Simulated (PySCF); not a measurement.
Gas-phase reaction: 5 SiHCl ⇌ SiH₂Cl₂ + 3 SiCl + SiH₃

Computed with PySCF and rigid-rotor harmonic-oscillator thermochemistry at 1 bar. † marks an energy on the PBE0/def2-TZVP geometry and frequencies; other levels use their own. Open shells (unrestricted): SiCl (multiplicity 2), SiH₃ (multiplicity 2); the rest are closed-shell singlets. Spin-orbit splitting is ignored; it lowers the true energy and changes the entropy of SiCl. SiHCl: computed as isolated molecules; such fragments, hydroxides, amides, oligomers or adducts are transient or little studied in the gas.

PBE0/def2-TZVP gives ΔH°(298 K) = -10 kJ.

**Question.** What do ωB97M-V/def2-TZVP†, r2SCAN/def2-TZVP†, PBE/def2-SVP give?

**Answer.** ωB97M-V/def2-TZVP†: 65 kJ; r2SCAN/def2-TZVP†: -39 kJ; PBE/def2-SVP: 16 kJ. For scale, ΔH°(298 K) is -10 kJ at this level, 65 kJ at ωB97M-V/def2-TZVP†, and runs from -119 to 153 kJ over the 20 levels computed († marks an energy on the PBE0/def2-TZVP geometry).
